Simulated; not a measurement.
# A short convergence ladder for N₂ (Amm2, 4 atoms in the cell)

```yaml
crystal:
  lattice:
    - [4.10448, 0.00000, 0.00000]
    - [0.00000, 4.10448, 0.00000]
    - [0.00000, 0.00000, 5.37264]
  atoms:
    - { symbol: N, position: [0.91289, 0.91289, 0.00000] }
    - { symbol: N, position: [0.09572, 0.09572, 0.00000] }
    - { symbol: N, position: [0.59572, 0.40428, 0.50000] }
    - { symbol: N, position: [0.40428, 0.59572, 0.50000] }
```

Base method: PBEsol, default PAW files made with PBE (plane waves).

Base settings: basis.ecutwfc = 420 eV; kpoints.mp_grid.grid = 6 6 5; hamiltonian.xc = pbesol; hamiltonian.pseudopotentials = {kind: paw} (the program's default PAW files); scf.occupations.method = fixed.

**The width of Fermi-Dirac smearing**

In this ladder: scf.occupations.method = fermi_dirac.

The mesh stays at the base's, so the ladder's end is converged at best in this setting alone.

Only quantities that move along the ladder and can be compared are tabulated.

```csv
scf.occupations.width,free energy less the last step's (meV/atom),pressure (GPa),largest difference of a force vector from the last step's (eV/Å)
1 eV,-53.68,4.14,0.933
0.5 eV,-0.41,3.20,0.015
0.2 eV,0.00,3.18,0.000
0.1 eV,0.00,3.18,0.000
0.02 eV,0.00,3.18,0.000
```

Widest scf.occupations.width that holds the pressure within 0.2 GPa of the last step, with all finer ones: 0.5 eV; the step before is off by 0.96 GPa.

Widest scf.occupations.width that holds the free energy within 2 meV/atom of the last step, with all finer ones: 0.5 eV; the step before is off by 54 meV/atom.

Widest scf.occupations.width that holds the forces within 0.02 eV/Å of the last step, with all finer ones: 0.5 eV; the step before is off by 0.93 eV/Å.

On the base run: the starting cell comes from a database of computed structures (which also holds hypothetical and non-ambient phases and stackings), without a prior relaxation at this level. Its lattice was rescaled by up to half a per cent. One atom was moved a little off its site on purpose. In the base run, with a pressure of about 3 GPa the cell is away from its equilibrium volume at this level. In the base run, forces exceed 1 eV/Å. The program's pressure includes its estimate of the finite-basis (Pulay) stress.

Keys are those of the program.
